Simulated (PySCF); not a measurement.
Gas-phase reaction: TaCl₃NH + 2 HCl ⇌ TaCl₅ + NH₃

Method: PySCF energies (xtb for GFN2) plus ideal-gas RRHO corrections (1 bar). † marks an energy on the PBE0/def2-TZVP geometry and frequencies; other levels use their own. CCSD(T) freezes the core. All species are closed-shell singlets. Ta: scalar-relativistic def2 core potential, no spin-orbit coupling. TaCl₃NH: computed as isolated molecules; such fragments, hydroxides, amides, oligomers or adducts are transient or little studied in the gas. CCSD(T) isn't extrapolated to the basis-set limit. The harmonic model lacks anharmonicity and excited electronic states, which grow with temperature; levels with a mode under 35 cm⁻¹ are left out. Soft modes under 120 cm⁻¹ make the harmonic entropy rough for TaCl₃NH, TaCl₅.

ΔH° and ΔS° at 298 K: BLYP/def2-TZVP† -116 kJ, -143 J/K; CCSD(T)/def2-SVP† -104 kJ, -143 J/K; GFN2-xTB -276 kJ, -137 J/K.

Task: With the heat capacities included, give log10 K (1 bar) at 500, 800, 1000, 1400, 1800 K from BLYP/def2-TZVP†, CCSD(T)/def2-SVP†, GFN2-xTB.

Result: 
| T (K) | BLYP/def2-TZVP† | CCSD(T)/def2-SVP† | GFN2-xTB |
|---|---|---|---|
| 500 | 4.7 | 3.4 | 21.7 |
| 800 | 0.1 | -0.7 | 10.8 |
| 1000 | -1.5 | -2.1 | 7.2 |
| 1400 | -3.2 | -3.7 | 3.0 |
| 1800 | -4.2 | -4.5 | 0.7 |
